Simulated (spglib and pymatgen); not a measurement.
```yaml
crystal:
  lattice:
    - [-2.03826, 2.03826, 20.47684]
    - [2.03826, -2.03826, 20.47684]
    - [2.03826, 2.03826, -20.47684]
  atoms:
    - { symbol: La, position: [0.63440, 0.63440, 0.00000] }
    - { symbol: La, position: [0.36560, 0.36560, 0.00000] }
    - { symbol: La, position: [0.19430, 0.19430, 0.00000] }
    - { symbol: La, position: [0.80570, 0.80570, 0.00000] }
    - { symbol: La, position: [0.00000, 0.00000, 0.00000] }
    - { symbol: Cu, position: [0.56210, 0.06210, 0.50000] }
    - { symbol: Cu, position: [0.43790, 0.93790, 0.50000] }
    - { symbol: Cu, position: [0.06210, 0.56210, 0.50000] }
    - { symbol: Cu, position: [0.93790, 0.43790, 0.50000] }
    - { symbol: P, position: [0.52740, 0.52740, 0.00000] }
    - { symbol: P, position: [0.47260, 0.47260, 0.00000] }
    - { symbol: P, position: [0.09060, 0.09060, 0.00000] }
    - { symbol: P, position: [0.90940, 0.90940, 0.00000] }
    - { symbol: Cl, position: [0.72790, 0.72790, 0.00000] }
    - { symbol: Cl, position: [0.27210, 0.27210, 0.00000] }
    - { symbol: O, position: [0.16420, 0.66420, 0.50000] }
    - { symbol: O, position: [0.83580, 0.33580, 0.50000] }
    - { symbol: O, position: [0.66420, 0.16420, 0.50000] }
    - { symbol: O, position: [0.33580, 0.83580, 0.50000] }
```

**Question.** Convert this structure to an XYZ file.

**Answer.** 
```xyz
19
Lattice="-2.0383 2.0383 20.4768 2.0383 -2.0383 20.4768 2.0383 2.0383 -20.4768" Properties=species:S:1:pos:R:3 pbc="T T T"
La     0.0000     0.0000    25.9810
La     0.0000     0.0000    14.9727
La     0.0000     0.0000     7.9573
La     0.0000     0.0000    32.9964
La     0.0000     0.0000     0.0000
Cu     0.0000     2.0383     2.5432
Cu     2.0383     0.0000    17.9336
Cu     2.0383     0.0000     2.5432
Cu     0.0000     2.0383    17.9336
P      0.0000     0.0000    21.5990
P      0.0000     0.0000    19.3547
P      0.0000     0.0000     3.7104
P      0.0000     0.0000    37.2433
Cl     0.0000     0.0000    29.8102
Cl     0.0000     0.0000    11.1435
O      2.0383     0.0000     6.7246
O      0.0000     2.0383    13.7522
O      0.0000     2.0383     6.7246
O      2.0383     0.0000    13.7522
```

The structure is the DFT-relaxed one (GGA, GGA+U or r2SCAN) of Materials Project entry mp-1105348. By spglib and pymatgen, symprec 0.01 Å.
